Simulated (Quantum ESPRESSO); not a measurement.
Field gradients of K2TlAsF6 from PBE PAW (JTH datasets; density from pw.x of a modified build of Quantum ESPRESSO, gradients reconstructed from it by a script), 22.5 Ha, k-mesh 4×4×4 through Γ:

```
K2TlAsF6
1.0
    0.00000     4.69300     4.69300
    4.69300     0.00000     4.69300
    4.69300     4.69300     0.00000
K Tl As F
2 1 1 6
Direct
  0.75000   0.75000   0.75000
  0.25000   0.25000   0.25000
  0.50000   0.50000   0.50000
  0.00000   0.00000   0.00000
  0.77992   0.22008   0.22008
  0.22008   0.77992   0.77992
  0.22008   0.77992   0.22008
  0.77992   0.22008   0.77992
  0.22008   0.22008   0.77992
  0.77992   0.77992   0.22008
```
The geometry is a computed Materials Project entry, not a measured one. It is K2TlAsF6 in Fm-3m; whether this form has been observed was not checked. Stability against distortions was not tested.

Vzz is the sum of three terms, each taken along its main axis: the smooth valence density, the ions (nucleus and frozen core) with the augmentation charges of all other spheres, and the all-electron minus smooth density in the atom's own sphere. The split hangs on the datasets.  Cores are frozen. Against all-electron runs on small test molecules, this scheme's |Vzz| missed by −6 to +4 % (−29 % in KF) on F.

| site | smooth valence density | ions and other spheres | own sphere | Vzz (a.u.) |
|---|---|---|---|---|
| F (atoms 5, 6, 7, 8, 9, 10) | -0.118 | 0.270 | … | … |

Q: What belongs in the gaps?

A: 
- F (atoms 5, 6, 7, 8, 9, 10), own sphere: 0.657
- F (atoms 5, 6, 7, 8, 9, 10), Vzz (a.u.): 0.810
